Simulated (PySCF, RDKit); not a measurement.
Complex: CH5NSe (SMILES C[Se]N) (first 8 atoms) with CH4 (SMILES C); geometry from B3LYP-D3(BJ)/def2-TZVP, rigid monomers moved along the line of their centres of mass till N3···H13 is 3.21 Å.
(charge 0, multiplicity 1):
```xyz
13

C     -1.51474    -0.57554    -0.86855
Se    -1.01596    -0.37287     1.02522
N      0.71729    -1.03898     1.04690
H     -1.48725    -1.62447    -1.15633
H     -2.53426    -0.20074    -0.96247
H     -0.85298     0.01491    -1.49883
H      0.74078    -2.01102     0.76441
H      1.32702    -0.49583     0.44819
C      0.14962     0.01063     4.99865
H     -0.10873     1.04424     4.77036
H      0.70302    -0.02646     5.93670
H     -0.76371    -0.57601     5.09268
H      0.75808    -0.39594     4.19226
```

Interaction energies are E(AB) − E(A) − E(B) at the monomers' geometry in the complex; basis-set methods are counterpoise corrected. Rows marked so take none. RDKit's UFF carries no charges.

Rows in 6-31G* carry no dispersion term and start afresh at each structure (6-31G* with six Cartesian d functions); the Pople sets are all-electron and without relativity.

Codes used: PySCF for 6-31G* rows; RDKit for the force fields. 

Problem. One of these levels gives -1.1 kJ/mol for the interaction energy. Name it.
A. UFF
B. HF/6-31G* (no counterpoise)
C. HF/6-31G*

Solution. B, HF/6-31G* (no counterpoise). The others give -3.0 (UFF), 0.3 (HF/6-31G*)
